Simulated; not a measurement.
Breaking a bond: GeB (cation, charge +1), lowest triplet found (which spin is the ground state isn't settled by this scan).

Levels of theory: ROHF/aug-cc-pVDZ; ROMP2 = MP2 on ROHF/aug-cc-pVDZ, cores with 3d frozen; ROCCSD = CCSD on ROHF/aug-cc-pVDZ, cores with 3d frozen; ROCCSD(T) = unnamed code with CCSD(T) on ROHF/aug-cc-pVDZ, cores with 3d frozen; UHF/aug-cc-pVDZ; UMP2 = MP2 on UHF/aug-cc-pVDZ, cores with 3d frozen; UCCSD = unnamed code with CCSD on UHF/aug-cc-pVDZ, cores with 3d frozen; UCCSD(T) = CCSD(T) on UHF/aug-cc-pVDZ, cores with 3d frozen; CASSCF(6,8)/aug-cc-pVDZ; MRCISD+Q = FIC MRCISD+Q on CASSCF(6,8)/aug-cc-pVDZ, cores with 3d frozen; NEVPT2 = SC NEVPT2 on CASSCF(6,8)/aug-cc-pVDZ, cores with 3d frozen run with an electronic-structure code; NEVPT4(SD) = unnamed code with FIC NEVPT4(SD) on CASSCF(6,8)/aug-cc-pVDZ, cores with 3d frozen; ROCCSDT = CCSDT on ROHF/aug-cc-pVDZ, cores with 3d frozen; UCCSDT = CCSDT on UHF/aug-cc-pVDZ, cores with 3d frozen; UCCSDT(Q) = CCSDT(Q) on UHF/aug-cc-pVDZ, cores with 3d frozen; UKS-CAM-B3LYP = unrestricted CAM-B3LYP/aug-cc-pVDZ; UKS-PBE = unrestricted PBE/aug-cc-pVDZ; FCI = unnamed code with full CI/aug-cc-pVDZ, cores with 3d frozen.

All curves are set to zero at 2.22 Å and compared with full CI in the same basis at 2.22, 2.29, 2.44, 2.55, 2.78, 3.00, 3.29, 3.59, 4.02, 4.48, 5.07, 5.98, 6.92 Å.

Question: Order the methods by the spread of their error (largest minus smallest) over these points.

Answer: UCCSDT(Q) has the smallest spread and UKS-PBE the largest. In order (mEh): UCCSDT(Q) 0.07, UCCSDT 0.31, ROCCSDT 0.32, UCCSD(T) 1.45, ROCCSD(T) 1.48, MRCISD+Q 1.50, NEVPT4(SD) 2.24, NEVPT2 3.55, UCCSD 4.63, ROMP2 4.68, ROCCSD 4.86, CASSCF(6,8) 5.01, UMP2 5.13, UKS-CAM-B3LYP 10.49, ROHF 17.43, UHF 18.10, UKS-PBE 23.75.

Errors against full CI at some of the points (mEh):

```json
[
 {"method": "UCCSDT(Q)", "2.78 Å": "-0.1", "3.29 Å": "-0.1", "4.48 Å": "0.0", "5.98 Å": "-0.1", "6.92 Å": "-0.1"},
 {"method": "UCCSDT", "2.78 Å": "-0.1", "3.29 Å": "-0.1", "4.48 Å": "-0.2", "5.98 Å": "-0.3", "6.92 Å": "-0.3"},
 {"method": "ROCCSDT", "2.78 Å": "-0.1", "3.29 Å": "-0.1", "4.48 Å": "-0.2", "5.98 Å": "-0.3", "6.92 Å": "-0.3"},
 {"method": "UCCSD(T)", "2.78 Å": "0.1", "3.29 Å": "-0.1", "4.48 Å": "-0.4", "5.98 Å": "-1.1", "6.92 Å": "-1.3"},
 {"method": "ROCCSD(T)", "2.78 Å": "0.2", "3.29 Å": "-0.2", "4.48 Å": "-0.5", "5.98 Å": "-1.1", "6.92 Å": "-1.3"},
 {"method": "MRCISD+Q", "2.78 Å": "-0.5", "3.29 Å": "-0.4", "4.48 Å": "0.8", "5.98 Å": "-0.4", "6.92 Å": "-0.7"},
 {"method": "NEVPT4(SD)", "2.78 Å": "-0.4", "3.29 Å": "-0.2", "4.48 Å": "1.8", "5.98 Å": "0.3", "6.92 Å": "-0.1"},
 {"method": "NEVPT2", "2.78 Å": "0.0", "3.29 Å": "0.6", "4.48 Å": "3.5", "5.98 Å": "1.6", "6.92 Å": "1.2"},
 {"method": "UCCSD", "2.78 Å": "-1.1", "3.29 Å": "-2.1", "4.48 Å": "-3.0", "5.98 Å": "-4.4", "6.92 Å": "-4.6"},
 {"method": "ROMP2", "2.78 Å": "3.5", "3.29 Å": "2.7", "4.48 Å": "1.9", "5.98 Å": "-0.6", "6.92 Å": "-0.9"},
 {"method": "ROCCSD", "2.78 Å": "-1.2", "3.29 Å": "-2.3", "4.48 Å": "-3.3", "5.98 Å": "-4.6", "6.92 Å": "-4.9"},
 {"method": "CASSCF(6,8)", "2.78 Å": "1.4", "3.29 Å": "2.0", "4.48 Å": "1.5", "5.98 Å": "-2.3", "6.92 Å": "-2.8"},
 {"method": "UMP2", "2.78 Å": "3.1", "3.29 Å": "2.3", "4.48 Å": "1.6", "5.98 Å": "-1.4", "6.92 Å": "-1.8"},
 {"method": "UKS-CAM-B3LYP", "2.78 Å": "5.0", "3.29 Å": "4.5", "4.48 Å": "-0.8", "5.98 Å": "-4.7", "6.92 Å": "-5.4"},
 {"method": "ROHF", "2.78 Å": "-1.4", "3.29 Å": "-5.1", "4.48 Å": "-10.4", "5.98 Å": "-15.3", "6.92 Å": "-15.8"},
 {"method": "UHF", "2.78 Å": "-5.2", "3.29 Å": "-8.0", "4.48 Å": "-12.0", "5.98 Å": "-17.4", "6.92 Å": "-18.0"},
 {"method": "UKS-PBE", "2.78 Å": "4.1", "3.29 Å": "5.3", "4.48 Å": "-3.7", "5.98 Å": "-14.9", "6.92 Å": "-18.4"}
]
```

The scan ran from 1.47 to 6.92 Å; beyond the distances shown full CI changes its symmetry label. The T1 diagnostic of CCSD on the restricted reference of ROMP2, ROCCSD, ROCCSD(T), ROCCSDT exceeds 0.045 at 2.07 to 3.00, 4.02 to 5.07 Å.
